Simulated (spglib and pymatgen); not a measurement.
Film: Pr2GaNi2, Immm (No. 71), a = 4.2707 Å, b = 5.4202 Å, c = 8.6314 Å, α = β = γ = 90.00°.

Substrate: ZnO, P6₃mc (No. 186), a = b = 3.2373 Å, c = 5.2221 Å, α = β = 90.00°, γ = 120.00°; face (100).

Question: Find a small coincidence cell for low-index faces of Pr2GaNi2 on ZnO (100), and its misfit.

Answer: Several could match; the one computed here: lattice matching after Zur and McGill, cells up to 250 Å², about 3 % in length and 1 % in angle, strain as put on the film; geometry alone, chemistry at the interface ignored.

```json
[
 {"film face": "(100)", "film meshes": "4", "substrate meshes": "11", "area (Å²)": "186.0", "side 1 (Å)": "10.93", "side 2 (Å)": "17.01", "angle (°)": "89.3", "strain 1 (%)": "+0.9", "strain 2 (%)": "-1.5"},
 {"film face": "(010)", "film meshes": "none", "substrate meshes": "–", "area (Å²)": "–", "side 1 (Å)": "–", "side 2 (Å)": "–", "angle (°)": "–", "strain 1 (%)": "–", "strain 2 (%)": "–"},
 {"film face": "(001)", "film meshes": "8", "substrate meshes": "11", "area (Å²)": "186.0", "side 1 (Å)": "10.93", "side 2 (Å)": "17.01", "angle (°)": "89.3", "strain 1 (%)": "+0.9", "strain 2 (%)": "-0.4"},
 {"film face": "(110)", "film meshes": "8", "substrate meshes": "14", "area (Å²)": "236.7", "side 1 (Å)": "13.96", "side 2 (Å)": "16.95", "angle (°)": "89.5", "strain 1 (%)": "+1.2", "strain 2 (%)": "-1.8"}
]
```

ZnO: Coordinates from mp-2133 of the Materials Project (computed, not measured).

Coordinates from mp-1207239 of the Materials Project (computed, not measured). Analysis: spglib and pymatgen, 0.01 Å.
